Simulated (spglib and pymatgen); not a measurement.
# Tm5S7 in Cm

Space group Cm (No. 8); a = 12.6433 Å, b = 3.7584 Å, c = 11.4785 Å, α = γ = 90.00°, β = 104.44°

```json
[
 {"atom": "Tm", "site": "2a", "symmetry": "m", "x": "0.3862", "y": "0.5000", "z": "0.5773"},
 {"atom": "Tm", "site": "2a", "symmetry": "m", "x": "0.1107", "y": "0.0000", "z": "0.4199"},
 {"atom": "Tm", "site": "2a", "symmetry": "m", "x": "0.0004", "y": "0.0000", "z": "0.9980"},
 {"atom": "Tm", "site": "2a", "symmetry": "m", "x": "0.2011", "y": "0.5000", "z": "0.8151"},
 {"atom": "Tm", "site": "2a", "symmetry": "m", "x": "0.3006", "y": "0.0000", "z": "0.1882"},
 {"atom": "S", "site": "2a", "symmetry": "m", "x": "0.3416", "y": "0.0000", "z": "0.9490"},
 {"atom": "S", "site": "2a", "symmetry": "m", "x": "0.1594", "y": "0.5000", "z": "0.0506"},
 {"atom": "S", "site": "2a", "symmetry": "m", "x": "0.4589", "y": "0.5000", "z": "0.2128"},
 {"atom": "S", "site": "2a", "symmetry": "m", "x": "0.0412", "y": "0.0000", "z": "0.7830"},
 {"atom": "S", "site": "2a", "symmetry": "m", "x": "0.2572", "y": "0.0000", "z": "0.6459"},
 {"atom": "S", "site": "2a", "symmetry": "m", "x": "0.2390", "y": "0.5000", "z": "0.3508"},
 {"atom": "S", "site": "2a", "symmetry": "m", "x": "0.4948", "y": "0.0000", "z": "0.4934"}
]
```

### Question
List all atoms of the conventional cell.

### Answer
24 atoms, in fractional coordinates:

```csv
atom,x,y,z
Tm,0.3862,0.5000,0.5773
Tm,0.8862,0.0000,0.5773
Tm,0.1107,0.0000,0.4199
Tm,0.6107,0.5000,0.4199
Tm,0.0004,0.0000,0.9980
Tm,0.5004,0.5000,0.9980
Tm,0.2011,0.5000,0.8151
Tm,0.7011,0.0000,0.8151
Tm,0.3006,0.0000,0.1882
Tm,0.8006,0.5000,0.1882
S,0.3416,0.0000,0.9490
S,0.8416,0.5000,0.9490
S,0.1594,0.5000,0.0506
S,0.6594,0.0000,0.0506
S,0.4589,0.5000,0.2128
S,0.9589,0.0000,0.2128
S,0.0412,0.0000,0.7830
S,0.5412,0.5000,0.7830
S,0.2572,0.0000,0.6459
S,0.7572,0.5000,0.6459
S,0.2390,0.5000,0.3508
S,0.7390,0.0000,0.3508
S,0.4948,0.0000,0.4934
S,0.9948,0.5000,0.4934
```

Coordinates from mp-1216618 of the Materials Project (computed, not measured). Analysis: spglib and pymatgen, 0.01 Å.
